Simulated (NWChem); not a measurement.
```
           SMILES  formula       geometry optimised at
-  --------------  -------  --------------------------
A     C#C[SiH2]CO  C3H6OSi               PBE0/def2-SVP
B        O[SiH2]O   SiH4O2               PBE0/def2-SVP
C  FC(F)(F)[SiH3]  CH3F3Si         PBE-D3(BJ)/def2-SVP
D  [C@H]1(CC=C1)F    C4H5F  B3LYP/6-31G* (spherical d)
```

Rank by static isotropic polarisability, lowest first, as NWChem gives it at PBE0/6-31+G*. Flexible species stand in one conformer each, which need not be the lowest.

B (30.7 bohr³), C (40.2 bohr³), D (44.1 bohr³), A (61.1 bohr³)
